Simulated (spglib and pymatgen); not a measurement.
SmB2Ru3 in P6/mmm

Space group P6/mmm (No. 191); a = b = 5.5144 Å, c = 3.0275 Å, α = β = 90.00°, γ = 120.00°

```
atom  site  symmetry       x       y       z
----  ----  --------  ------  ------  ------
Sm      1a     6/mmm  0.0000  0.0000  0.0000
B       2c      -6m2  0.3333  0.6667  0.0000
Ru      3g       mmm  0.5000  0.5000  0.5000
```

In a 2×2×2 supercell of the conventional cell, repeated periodically, the B atom at (0.3333, 0.6667, 0.0000) of the first cell is removed; no atom relaxes.

Question: Which space group has the crystal after this change?

Answer: Hexagonal, point group -6m2 (order 12, from 24), Pearson symbol hP47. (No energy is implied.) Sites in one of the equivalent settings:

Space group P-6m2 (No. 187); a = b = 11.029 Å, c = 6.055 Å, α = β = 90.00°, γ = 120.00°

```json
[
 {"atom": "Sm", "site": "3j", "symmetry": "mm2", "x": "0.3333", "y": "0.1667", "z": "0.0000"},
 {"atom": "Sm", "site": "3k", "symmetry": "mm2", "x": "0.3333", "y": "0.1667", "z": "0.5000"},
 {"atom": "Sm", "site": "1c", "symmetry": "-6m2", "x": "0.3333", "y": "0.6667", "z": "0.0000"},
 {"atom": "Sm", "site": "1d", "symmetry": "-6m2", "x": "0.3333", "y": "0.6667", "z": "0.5000"},
 {"atom": "B", "site": "1b", "symmetry": "-6m2", "x": "0.0000", "y": "0.0000", "z": "0.5000"},
 {"atom": "B", "site": "3j", "symmetry": "mm2", "x": "0.0000", "y": "0.5000", "z": "0.0000"},
 {"atom": "B", "site": "3k", "symmetry": "mm2", "x": "0.5000", "y": "0.5000", "z": "0.5000"},
 {"atom": "B", "site": "3j", "symmetry": "mm2", "x": "0.1667", "y": "0.3333", "z": "0.0000"},
 {"atom": "B", "site": "3k", "symmetry": "mm2", "x": "0.1667", "y": "0.3333", "z": "0.5000"},
 {"atom": "B", "site": "1e", "symmetry": "-6m2", "x": "0.6667", "y": "0.3333", "z": "0.0000"},
 {"atom": "B", "site": "1f", "symmetry": "-6m2", "x": "0.6667", "y": "0.3333", "z": "0.5000"},
 {"atom": "Ru", "site": "12o", "symmetry": "1", "x": "0.0833", "y": "0.4167", "z": "0.2500"},
 {"atom": "Ru", "site": "6n", "symmetry": ".m.", "x": "0.0833", "y": "0.1667", "z": "0.2500"},
 {"atom": "Ru", "site": "6n", "symmetry": ".m.", "x": "0.5833", "y": "0.1667", "z": "0.2500"}
]
```

The structure is the DFT-relaxed one (GGA, GGA+U or r2SCAN) of Materials Project entry mp-3467. By spglib and pymatgen, symprec 0.01 Å.
